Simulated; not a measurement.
**Window, cutoff, shift and broadening in a BSE run on CuI (Marshite)**

Which settings matter for the excitons and spectrum of CuI (Marshite)?

Program: an electronic-structure code. Level of theory: Bethe-Salpeter equation with static RPA screening on PBE, plane waves, PAW. Results are calculated unless marked as measured.

The database entry behind the starting cell differs from later determinations by our own check (about 0.15 % long (mineral sample)), so it need not match the best structure at ambient conditions.

In doubt: one-shot GW on d or f shells is unsure, so the values of those runs are not to be relied on.

### 1. Set-up

Symmetry: F-43m, No. 216, cubic system. The conventional cell has a = 6.063 Å, b = 6.063 Å, c = 6.063 Å, α = 90.00°, β = 90.00°, γ = 90.00°. Nearest to Cu lie 4 I at 2.63 Å. Nearest to I lie 4 Cu at 2.63 Å. Farther neighbours and most contacts between anions are not listed.

The cell and positions come from the Crystallography Open Database and are kept as given unless a step says otherwise. Spin-orbit coupling is left out unless a step names it. The default PAW set here is soft_2. Its files were made with PBE.

The rigid shift of the empty bands comes from a G0W0 run on this crystal that is not shown here. Each variant departs from the base; the input differences are printed against the step before.

### 2. 4×4×4 mesh, bands v8 to c4, scissors 0.786 eV, screening to 150 eV, broadening 0.15 eV

Optical absorption needs the electron-hole interaction, solved here in a basis of vertical transitions on the mesh. The screening is rebuilt for this mesh, statically, with 90 empty bands and 150 eV, which need not match the G0W0 run that gave the shift.

Contents of input.yaml:

```yaml
crystal:
  lattice:
    - [0.0, 3.0315, 3.0315]
    - [3.0315, 0.0, 3.0315]
    - [3.0315, 3.0315, 0.0]
  atoms:
    - { symbol: Cu, position: [0.25, 0.25, 0.25] }
    - { symbol: I, position: [0.0, 0.0, 0.0] }
kpoints:
  mp_grid: { grid: [4, 4, 4] }
hamiltonian:
  xc: pbe
scf:
  occupations: { method: fixed }
gw:
  n_empty_bands: 90
  ecut_chi: 150
  qp_bands: [v1, c1]
  qp_kpoints: []
  bse:
    transition_bands: [v8, c4]
    qp_source: scissors
    spin: both
    broadening: 0.15
    e_max: 8
    de: 0.05
    n_excitons: 12
    scissors: 0.786
```

Run with:

```console
> dft run input.yaml --threads 3 --pin off --max-ram 92160MiB --backend cuda --events-out ev --progress --plain --runs-dir out --devices 1 --max-vram 13GiB  # rebuilt from the run's record
```

Numbers of over 12 decimals in the logs are rounded to 6 here.

Log:

```text
GPUs: using 1 of 1 available (devices: 1).
Engine: dft, x86_64-unknown-linux-gnu
Pseudopotentials: kind: paw
Pseudopotential: Cu, paw, valence charge 19, recommended cutoff 420 eV (normal), Cu.paw
Pseudopotential: I, paw, valence charge 17, recommended cutoff 420 eV (normal), I.paw
Functional definition: PBE
  parameter kappa = 0.804
  parameter beta = 0.066725
  exchange = pbe_x(kappa = kappa, mu = beta*pi^2/3)
  correlation = pbe_c(beta = beta)
device memory: the entry about to start is reckoned to put 1.0 GiB on a device that reports 53.5 GiB free (of which the cap on the GPU budget leaves the run 13.0 GiB)
GPU FFT provider: cuFFT
GPU libraries: cuBLAS 13.8.2, cuFFT 12.4.0, cuSOLVER 12.3.4
Crystal: 2 atoms, lattice volume = 55.719 Å³
Basis set: ecut = 420 eV, 1067 PW (Γ)
Bands: 22, of which v1, the nominal top of the filled ones, is band 18 counted from 1 (17 counted from 0)
Symmetry: 24 space group operations
Space group: F-43m (ITA 216), of the structure as read, at distance tolerance 3.8e-5 Å
k-points: 8 of 64 (time reversal used)
Non-local potential: Cu, projectors of the file, l = 0: 3, l = 1: 2, l = 2: 3, l = 3: 1
Non-local potential: I, projectors of the file, l = 0: 2, l = 1: 2, l = 2: 2, l = 3: 2
PAW form: soft (Blöchl's): semilocal exchange-correlation on the pseudo side does not see the compensation charge
PAW one-centre angular grid: Cu, 590 points (default); XC on 64 Gauss nodes
PAW one-centre angular grid: I, 590 points (default); XC on 64 Gauss nodes
Initial density: superposition of atomic densities (neutral atoms: chi_scale 0, normalization atom), corrected by the library's trained network
Initial wavefunctions: pseudopotential atomic-orbital guess
GPU buffer pool allocated for 27000 grid points (all kernels)
GPU transforms: local potential and band sums: pruned to the plane-wave sphere, on 30×30×30
Functional: x = pbe(κ = 0.804, μ = 0.219515), c = pbe(β = 0.066725)
SCF iter   1: F=—  HF=-14138.331842 eV  |F-HF|=—  |Δ(HF+E_count)|=         —  Δρ=1.70e-3  dr2=9.33e-4  ethr=1.77e-3  ⟨swp⟩=5.0  Hψ=719  notcnv=0  defer=11
preconditioner: auto → none  [insulator: Δε(μ)=1.133 eV  Ē_g=8.933 eV  n_scr=14 (ndim 8)  ℏωp=21.1 eV  f_vac=0.179  ε∞_Penn≈6.6]
SCF iter   2: F=—  HF=-14138.332143 eV  |F-HF|=—  |Δ(HF+E_count)|=   3.01e-4  Δρ=2.39e-3  dr2=1.97e-3  ethr=2.59e-6  ⟨swp⟩=3.0  Hψ=432  notcnv=0  defer=12
SCF iter   3: F=—  HF=-14138.331666 eV  |F-HF|=—  |Δ(HF+E_count)|=   4.77e-4  Δρ=2.16e-4  dr2=1.70e-5  ethr=2.59e-6  ⟨swp⟩=2.0  Hψ=323  notcnv=0  defer=12
SCF iter   4: F=—  HF=-14138.331683 eV  |F-HF|=—  |Δ(HF+E_count)|=   1.73e-5  Δρ=8.13e-5  dr2=1.52e-6  ethr=4.71e-8  ⟨swp⟩=2.0  Hψ=247  notcnv=0  defer=12
SCF iter   5: F=—  HF=-14138.331691 eV  |F-HF|=—  |Δ(HF+E_count)|=   7.81e-6  Δρ=1.96e-5  dr2=1.11e-7  ethr=4.23e-9  ⟨swp⟩=2.0  Hψ=248  notcnv=0  defer=12
SCF iter   6: F=-14138.331692 eV  HF=-14138.331692 eV  |F-HF|=3.43e-8  |Δ(HF+E_count)|=   6.14e-7  Δρ=3.63e-6  dr2=6.50e-9  ethr=2.78e-10  ⟨swp⟩=6.1  Hψ=630  notcnv=0
SCF 1 converged in 6 iterations: F = -14138.331692 eV  dr2 = 6.50e-9
[...]
device memory: the entry about to start is reckoned to put 1.6 GiB on a device that reports 53.5 GiB free (of which the cap on the GPU budget leaves the run 13.0 GiB)
NSCF: frozen V_eff on 8 k-points
[...]
device memory: the entry about to start is reckoned to put 2.5 GiB on a device that reports 53.5 GiB free (of which the cap on the GPU budget leaves the run 13.0 GiB)
NSCF: frozen V_eff on 8 k-points
G₀W₀ screening: q 1/8
[... further progress lines ...]
BSE kernel: spin channel 1/2
BSE solve: spin channel 1/2
BSE kernel: spin channel 2/2
BSE solve: spin channel 2/2
device memory: the entry about to start is reckoned to put 0.3 GiB on a device that reports 53.4 GiB free (of which the cap on the GPU budget leaves the run 13.0 GiB)
NSCF: frozen V_eff on 1 k-points
SCF converged after 6 iterations
Free energy (F): -14138.331692 eV
Harris-Foulkes:  -14138.331692 eV  (|F-HF|=3.43e-8)
Internal energy: -14138.331692 eV  (E = F + TS)
E sigma→0 (E₀):  -14138.331692 eV
Fermi energy:    8.168152 eV
--- Per-component energies (eV) ---
  E_band       = -866.848457
  E_kinetic    = 489.561906
  E_local      = -7623.522030  (includes V_loc(G=0)·N_el)
  E_nonlocal   = 313.961243
  E_hartree    = 3543.703846
  E_xc         = -215.231323
  E_vxc        = -241.041692  (∫ρ·V_xc dr)
  E_paw        = -6492.674180  (= ΣΔE_a)
  E_vpaw       = -893.221270  (= ΣTr[D̂ρ^β])
  E_aug_tail   = 0.000298  (compensation charges beyond the density's cutoff)
  E_ewald      = -4154.131452
  E_smearing   = -0.000000  (= −TS)
  E_closure    = -0.000000  (closes the sum)
  Σ components = -14138.331692   (vs F -14138.331692, Δ=0.00e0)
--- Band table (eV; the first three rows and the last of 8) ---
  k-point 0: bands = [... 14 lower, 6.3142, 8.1682, 8.1682, 8.1682, 9.2866, 13.0372, 13.0372, 13.0372]
  k-point 1: bands = [... 14 lower, 6.3052, 6.8932, 7.7964, 7.7964, 10.4191, 13.5934, 13.5934, 13.6378]
  k-point 2: bands = [... 14 lower, 6.3428, 6.3878, 7.4574, 7.4574, 10.3047, 13.5813, 13.5813, 15.5510]
  k-point 7: bands = [... 14 lower, 6.2657, 6.3973, 6.5665, 6.9083, 12.6499, 12.8188, 14.1741, 14.5533]
--- G₀W₀: static screening alone, 64 q-points, 90 empty bands' worth ---
  eigenvalues of the whole cell's RPA ε∞ on this k-mesh (on a slab, of 1 + 4πα/V) = 9.4000, 9.4000, 9.4000; static W/v taken at q = 0 is 0.106383
  bands read: the sum over 108 bands ends inside a degenerate multiplet in 4 slots, whose members it reads at an even weight; the widest, k=0: bands 107 to 109 (counted from 1) at 2/3 each
  no quasiparticle row is asked (gw.qp_kpoints: []): no self-energy is formed
--- BSE, the full Hamiltonian: transition bands 11..22 (1-based), QP source scissors Δ = 0.7860 eV, η = 0.1500 eV ---
  direct gap over the transition bands E_g = 1.9044 eV
  independent-particle ε₂ (isotropic): the first peak in photon energy that reaches 0.5 of the largest value on the photon grid stands at 1.9000 eV
  singlet: D = 2072 transitions (at most N_k N_v N_c = 64·8·5), matrices of 2.88 MB by symmetry, their asymmetry as assembled 5.37e-13
    solver: dense (2072 poles)
    ε₂ (isotropic): the first peak in photon energy that reaches 0.5 of the largest value on the photon grid stands at 1.6500 eV
    lowest excitons Ω (binding E_g − Ω): Ω1 = 1.6412 eV (0.2633 eV) Ω2 = 1.6412 eV (0.2633 eV) Ω3 = 1.6412 eV (0.2633 eV)
  triplet (exchange-off; dark — its exciton energies are the physical product): D = 2072 transitions (at most N_k N_v N_c = 64·8·5), matrices of 2.88 MB by symmetry, their asymmetry as assembled 5.39e-13
    solver: dense (2072 poles)
    ε₂ (isotropic): the first peak in photon energy that reaches 0.5 of the largest value on the photon grid stands at 1.6000 eV
    lowest excitons Ω (binding E_g − Ω): Ω1 = 1.6244 eV (0.2800 eV) Ω2 = 1.6244 eV (0.2800 eV) Ω3 = 1.6244 eV (0.2800 eV)
```

Elapsed: 5.1 s, on 1 × NVIDIA H100 80GB HBM3 (shared by 6 runs) with 3 threads of AMD EPYC 7R13 (Zen 3), shared host; peak memory 1.2 GiB.

This step gave:

```yaml
rpa_eps_infinity_on_this_mesh_eigenvalues: 9.400, 9.400, 9.400
lowest_singlet_exciton: 1.641 eV
binding_of_the_lowest_state_below_the_direct_gap: 0.2633 eV
first_strong_exciton_over_a_fiftieth_of_the_strongest_listed: 1.641 eV
direct_gap_of_the_transition_levels: 1.904 eV
transitions_in_the_window: 2072
lowest_triplet_exciton: 1.624 eV
triplet_binding: 0.2800 eV
```

The binding is 0.93 times the screened Coulomb term of one mesh cell (0.28 eV), so it is not shown settled.

The lowest singlet stands at 1.641 eV, 0.263 eV under the least direct gap on its mesh.

Lorentzian half-width 0.15 eV; transition window only. Limits: finite bands, cutoff and mesh; d shell near the gap, gap tends to lie low; no spin-orbit coupling; exciton not shown settled in the k mesh. The ε₂ by photon energy; read off at these points:

```
photon energy (eV)  BSE xx=yy=zz  no interaction, no local fields xx=yy=zz
              0.00             0                                         0
              0.20        0.0726                                    0.0371
              0.40         0.156                                    0.0779
              0.60         0.266                                     0.127
              0.80         0.436                                     0.194
              1.00         0.745                                     0.296
              1.20          1.46                                     0.473
              1.40          3.78                                     0.853
              1.60          12.3                                      1.95
              1.65          13.2                                      2.55
              1.80          6.44                                      6.47
              2.00          2.39                                      6.87
              2.20          1.57                                      2.19
              2.40          1.67                                      1.16
              2.60          2.73                                     0.964
              2.80          7.24                                      1.13
              3.00          16.9                                      1.82
              3.20          6.12                                      4.40
              3.40          3.33                                      12.2
              3.60          2.12                                      8.40
              3.80          2.25                                      3.73
              4.00          3.62                                      1.96
              4.20          6.49                                      1.88
              4.40          10.7                                      2.27
              4.50          10.8                                      2.59
              4.60          10.3                                      3.48
              4.80          8.02                                      9.22
              5.00          6.36                                      15.5
              5.05          5.90                                      16.2
              5.20          6.50                                      11.5
              5.40          5.63                                      5.41
              5.60          3.74                                      5.36
              5.80          3.61                                      3.65
              6.00          7.09                                      2.62
              6.20          14.7                                      3.04
              6.40          7.58                                      6.57
              6.60          4.65                                      15.5
              6.80          5.85                                      9.88
              7.00          7.71                                      6.13
              7.10          8.13                                      5.17
              7.20          7.69                                      5.45
              7.40          6.40                                      7.26
              7.60          3.53                                      13.1
              7.80          2.18                                      11.4
              8.00          1.66                                      5.89
```

### 3. Changed: levels from G0W0

Each level now takes its own G0W0 correction in place of one rigid shift; window or cutoffs may differ too, as the input shows.

input.yaml, the sections that differ from step 2:

```yaml
gw:
  n_empty_bands: 166
  ecut_chi: 150
  qp_bands: [v1, c1]
  screening: { model: contour_deformation }
  bse:
    transition_bands: [v5, c2]
    qp_source: gw
    spin: both
    broadening: 0.15
    e_max: 6
    de: 0.05
    n_excitons: 12
# crystal, kpoints, hamiltonian, scf: as in step 2
```

Log:

```text
GPUs: using 1 of 1 available (devices: 1).
[...]
GPU FFT provider: cuFFT
GPU libraries: cuBLAS 13.8.2, cuFFT 12.4.0, cuSOLVER 12.3.4
Crystal: 2 atoms, lattice volume = 55.719 Å³
Basis set: ecut = 420 eV, 1067 PW (Γ)
Bands: 22, of which v1, the nominal top of the filled ones, is band 18 counted from 1 (17 counted from 0)
Symmetry: 24 space group operations
[...]
k-points: 8 of 64 (time reversal used)
[...]
GPU buffer pool allocated for 27000 grid points (all kernels)
[...]
SCF iter   1: F=—  HF=-14138.331842 eV  |F-HF|=—  |Δ(HF+E_count)|=         —  Δρ=1.70e-3  dr2=9.33e-4  ethr=1.77e-3  ⟨swp⟩=5.0  Hψ=719  notcnv=0  defer=11
[...]
SCF iter   6: F=-14138.331692 eV  HF=-14138.331692 eV  |F-HF|=3.43e-8  |Δ(HF+E_count)|=   6.14e-7  Δρ=3.63e-6  dr2=6.50e-9  ethr=2.78e-10  ⟨swp⟩=6.1  Hψ=630  notcnv=0
SCF 1 converged in 6 iterations: F = -14138.331692 eV  dr2 = 6.50e-9
[...]
0    16      8.1682   -35.9175     5.5540   -29.8332  0.7012     7.6235     7.6379  root
     0    17      8.1682   -35.9175     5.5540   -29.8332  0.7012     7.6235     7.6379  root
     0    18      8.1682   -35.9175     5.5540   -29.8332  0.7012     7.6235     7.6379  root
     0    19      9.2866    -8.0614    -4.1765   -12.5033  0.7729     9.5546     9.5519  root
     0    20     13.0372    -6.6460    -4.2689   -11.1429  0.7534    13.2674    13.2651  root
     1    14      6.3052   -44.5460     8.9590   -35.0577  0.6338     5.7586     5.7760  root
[...]
7    17      6.5665   -45.6443     9.1067   -36.0251  0.6339     6.0379     6.0541  root
     7    18      6.9083   -42.5058     8.0452   -33.9169  0.6553     6.3472     6.3646  root
     7    19     12.6499    -9.8917    -4.6533   -15.0149  0.7384    13.1320    13.1198  root
     7    20     12.8188    -9.4201    -3.5611   -13.0717  0.7566    12.9096    12.9093  root
[...]
direct gap over the transition bands E_g = 1.9140 eV
[...]
solver: dense (710 poles)
[...]
solver: dense (710 poles)
[...]
[key lines of the parts left out:]
SCF converged after 6 iterations
Free energy (F): -14138.331692 eV
Fermi energy:    8.168152 eV
```

It took 8.8 s on 1 × NVIDIA H100 80GB HBM3 (shared by 6 runs) with 3 threads; peak memory 1.2 GiB.

This step gave:

```
RPA ε∞ on this mesh (eigenvalues)                              : 9.407, 9.407, 9.407
lowest singlet exciton                                         : 1.654 eV
binding of the lowest state below the direct gap               : 0.2595 eV
first strong exciton (over a fiftieth of the strongest listed) : 1.654 eV
direct gap of the transition levels                            : 1.914 eV
transitions in the window                                      : 710
lowest triplet exciton                                         : 1.638 eV
triplet binding                                                : 0.2758 eV
```

The binding is 0.91 times the screened Coulomb term of one mesh cell (0.28 eV), so it is not shown settled.

The lowest singlet stands at 1.654 eV, 0.260 eV under the least direct gap on its mesh; the first exciton run gave 1.641 eV and 0.263 eV.

### 4. Changed: screening cutoff 40 eV

input.yaml, the sections that differ from step 3:

```yaml
gw:
  n_empty_bands: 90
  ecut_chi: 40
  qp_bands: [v1, c1]
  qp_kpoints: []
  bse:
    transition_bands: [v8, c4]
    qp_source: scissors
    spin: singlet
    broadening: 0.15
    e_max: 8
    de: 0.05
    n_excitons: 12
    scissors: 0.786
# crystal, kpoints, hamiltonian, scf: as in step 3
```

Log:

```text
GPUs: using 1 of 1 available (devices: 1).
[...]
GPU FFT provider: cuFFT
GPU libraries: cuBLAS 13.8.2, cuFFT 12.4.0, cuSOLVER 12.3.4
Crystal: 2 atoms, lattice volume = 55.719 Å³
Basis set: ecut = 420 eV, 1067 PW (Γ)
Bands: 22, of which v1, the nominal top of the filled ones, is band 18 counted from 1 (17 counted from 0)
Symmetry: 24 space group operations
[...]
k-points: 8 of 64 (time reversal used)
[...]
k-point 2: bands = [... 14 lower, 6.3428, 6.3878, 7.4574, 7.4574, 10.3047, 13.5813, 13.5813, 15.5510]
  k-point 7: bands = [... 14 lower, 6.2657, 6.3973, 6.5665, 6.9083, 12.6499, 12.8188, 14.1741, 14.5533]
--- G₀W₀: static screening alone, 64 q-points, 90 empty bands' worth ---
[...]
no quasiparticle row is asked (gw.qp_kpoints: []): no self-energy is formed
[...]
direct gap over the transition bands E_g = 1.9044 eV
[...]
solver: dense (2072 poles)
[...]
[key lines of the parts left out:]
SCF converged after 6 iterations
Free energy (F): -14138.331692 eV
Fermi energy:    8.168152 eV
```

Wall time 5.7 s (1 × NVIDIA H100 80GB HBM3 (shared by 6 runs) with 3 threads); peak memory 1.1 GiB; 6 s of CPU time.

This step gave:

```
RPA ε∞ on this mesh (eigenvalues)                              : 9.485, 9.485, 9.485
lowest singlet exciton                                         : 1.642 eV
binding of the lowest state below the direct gap               : 0.2627 eV
first strong exciton (over a fiftieth of the strongest listed) : 1.642 eV
direct gap of the transition levels                            : 1.904 eV
transitions in the window                                      : 2072
```

The binding is 0.93 times the screened Coulomb term of one mesh cell (0.28 eV), so it is not shown settled.

The lowest singlet stands at 1.642 eV, 0.263 eV under the least direct gap on its mesh; the first exciton run gave 1.641 eV and 0.263 eV.

[end of part 1 of 2]

[Paths, hosts, dates, memory and timing lines, banners, echoed tables and standing remarks are left out of the program output.]

[Logs are printed without paths, hosts, clocks, repeated set-up lines and the standing remarks that a program may print on its own settings, such as how far it seeks lower states.]

[Runs of the session that timed out or met a known fault of the program may be left out.]

[Cells called generated may have been cut or substituted from an entry of the Crystallography Open Database or the Materials Project.]

[Hosts, paths, dates, database ids (printed as entryN), source tags and the programs' standing remarks are cut or masked in the printed files.]
